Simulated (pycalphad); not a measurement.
# Phase fractions of Mg-0.8967Cu-1.458Al-2.082Zn (wt.%)

Source of the numbers: pycalphad with the COST 507 light-alloy database (1999); pressure 1 atm. The database dates from 1999; later assessments differ in places, in temperatures and in the compounds included. Not assessed as a whole: an extrapolation from subsystems, which can miss ternary compounds. Amounts are mole fractions of atoms. Kinetics are ignored, which matters at the lower temperatures.

```csv
T (K),LIQUID,HCP_A3,LAVES_C15,LAVES_C36,LAVES_C14,QPHASE,MGZN,PHI,TAU
910,1.000,-,-,-,-,-,-,-,-
870,0.218,0.782,-,-,-,-,-,-,-
830,0.093,0.907,-,-,-,-,-,-,-
790,0.053,0.947,-,-,-,-,-,-,-
750,-,0.991,0.009,-,-,-,-,-,-
710,-,0.991,0.009,0.001,-,-,-,-,-
670,-,0.989,-,0.011,-,-,-,-,-
630,-,0.989,-,0.011,-,-,-,-,-
590,-,0.988,-,0.012,-,-,-,-,-
550,-,0.988,-,0.012,-,-,-,-,-
510,-,0.986,-,-,0.014,-,-,-,-
470,-,0.983,-,-,0.005,0.012,-,-,-
430,-,0.979,-,-,-,0.018,0.003,-,-
390,-,0.974,-,-,-,0.018,0.007,-,-
350,-,0.968,-,-,-,0.010,0.011,-,0.011
```

Database names, with the compositions (at.%) that they take in these runs: LAVES_C15: Cu 37 Mg 33 Al 25 Zn 3; LAVES_C36: Mg 33 Cu 29-32 Al 28-32 Zn 6; LAVES_C14: Mg 33 Al 32 Cu 23-25 Zn 8-12; QPHASE: Al 44 Mg 38 Cu 19; MGZN: Mg 48 Zn 46-48 Cu 1-4 Al 1-4; PHI: Mg 55 Zn 25 Al 20; TAU: Al 47 Mg 40 Cu 13. HCP_A3 is hcp.
